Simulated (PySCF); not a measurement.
Be3, SMILES [Be]1[Be][Be]1.

Geometry optimised at B3LYP-D3(BJ)/def2-TZVPD.

Two levels are set side by side: TDA-PBE/def2-TZVPD (PySCF) and TDA-M06-2X/def2-TZVPD (PySCF). Vertical, same geometry. The lowest singlet is HOMO−1→LUMO 99 % with PBE and HOMO→LUMO 99 % with the other functional; states are paired by order. Differences are taken from unrounded values.

```csv
quantity,TDA-PBE
lowest singlet excitation (eV),1.42
lowest triplet excitation (TDA) (eV),0.59
first bright state (f over 0.05) (eV),4.55
its oscillator strength,0.17
```

**Question.** These are the TDA-PBE values. What does TDA-M06-2X give? (The exact figures need the calculation; the answer reports its results.)

**Answer.** 
| quantity | TDA-M06-2X | TDA-PBE minus TDA-M06-2X |
|---|---|---|
| lowest singlet excitation (eV) | 1.32 | 0.09 |
| lowest triplet excitation (TDA) (eV) | 0.72 | -0.13 |
| first bright state (f over 0.05) (eV) | 4.77 | -0.21 |
| its oscillator strength | 1.09 | -0.91 |

Rough cost on one machine, each run with all the roots and properties that it gave: TDA-M06-2X against TDA-PBE about 9 times.
